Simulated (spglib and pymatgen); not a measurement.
# Sm(SiPt)2 structure problem

```
CELL_PARAMETERS angstrom
      4.21017     0.00000     0.00000
      0.00000     4.21017     0.00000
      0.00000     0.00000     9.86681
ATOMIC_POSITIONS crystal
  Sm 0.00000 0.50000 0.74449
  Sm 0.50000 0.00000 0.25551
  Si 0.00000 0.50000 0.13311
  Si 0.50000 0.00000 0.86689
  Si 0.50000 0.50000 0.50000
  Si 0.00000 0.00000 0.50000
  Pt 0.50000 0.00000 0.62239
  Pt 0.00000 0.50000 0.37761
  Pt 0.00000 0.00000 0.00000
  Pt 0.50000 0.50000 0.00000
```

Give it as an XYZ file.


```xyz
10
Lattice="4.2102 0.0000 0.0000 0.0000 4.2102 0.0000 0.0000 0.0000 9.8668" Properties=species:S:1:pos:R:3 pbc="T T T"
Sm     0.0000     2.1051     7.3457
Sm     2.1051     0.0000     2.5211
Si     0.0000     2.1051     1.3134
Si     2.1051     0.0000     8.5534
Si     2.1051     2.1051     4.9334
Si     0.0000     0.0000     4.9334
Pt     2.1051     0.0000     6.1410
Pt     0.0000     2.1051     3.7258
Pt     0.0000     0.0000     0.0000
Pt     2.1051     2.1051     0.0000
```

The structure is the DFT-relaxed one (GGA, GGA+U or r2SCAN) of Materials Project entry mp-10298. (spglib and pymatgen; tolerance 0.01 Å.)
